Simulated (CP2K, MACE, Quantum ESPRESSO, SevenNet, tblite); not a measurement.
# Bulk modulus two ways: P2_1/m (COD entry) LaCN2Cl, displaced supercell (120 atoms), QE, PBE

The cell holds 120 atoms (24 La, 24 C, 48 N and 24 Cl). Recipe: P2_1/m (COD entry) LaCN2Cl (cell 5.33, 4.03, 7.545, 90, 100.8, 90), 2 x 3 x 2 conventional cells, biaxial (x, y) strain +2 %; every coordinate displaced by a Gaussian of 0.03 Å. Then the atoms were relaxed with MACE MP-0b3 medium in the fixed cell.

Calculated with Quantum ESPRESSO 7.5: PBE; plane waves, SSSP efficiency, 60/480 Ry; k-points Γ. The cell is scaled evenly by ±3 % in volume, and MACE MP-0b3 medium relaxes the atoms at each volume before the single point.

```
volume (Å³/atom)  energy less the middle row's (meV/atom)  pressure (GPa)
          16.071                                   -0.679           0.615
          16.568                                    0.000          -1.620
          17.065                                    7.187          -3.471
```

Task: Find the bulk modulus at the middle volume from the pressures and from the energies, and check the printed pressure against the slope of the energy (1 meV/Å³ = 0.16022 GPa).

Worked:

The step is h = 0.4970 Å³. From pressures: B = −V dP/dV = 16.568 × (0.615 − (-3.471)) / (2 × 0.4970) = 68.1 GPa.

From energies: B = V d²E/dV² = 16.568 × (-0.679 + (7.187)) / 0.4970² = 436.5 meV/Å³ = 69.9 GPa.

Slope: P = −dE/dV = −(7.187 − (-0.679)) / (2 × 0.4970) = -7.91 meV/Å³ = -1.27 GPa, against -1.62 GPa printed.

The two moduli agree within 3 %.

A central difference over ±3 % overstates P by about B(1 + B′)(0.03)²/6, some 0.05 GPa for B′ = 4, which is small against the gap found. The atoms follow MACE MP-0b3 medium, so this level's forces do work along the path, which enters the energies but not the printed pressures. A stress printed at a finite cutoff holds the number of plane waves fixed and tends to come out low, which is the sign found here.

Limits: three points, a static cell at zero temperature, the cell shape held; the modulus is that at -1.6 GPa, not at zero pressure.

Wall times in the study that this comes from, which may hold more runs than are used here (LaCN2Cl, 120 atoms):

| program | run | level | k-mesh | basis | hardware | runs | wall time |
| --- | --- | --- | --- | --- | --- | --- | --- |
| Quantum ESPRESSO's pw.x | SCF | PBE | 1×1×1 | – | 4 MPI ranks of Arm Neoverse V2, shared host | 3 | 19 to 22 min each |

[Logs are printed without paths, hosts, clocks, repeated set-up lines and the standing remarks that a program may print on its own settings, such as how far it seeks lower states.]

[Hosts, paths, dates, database ids (printed as entryN), source tags and the programs' standing remarks are cut or masked in the printed files.]
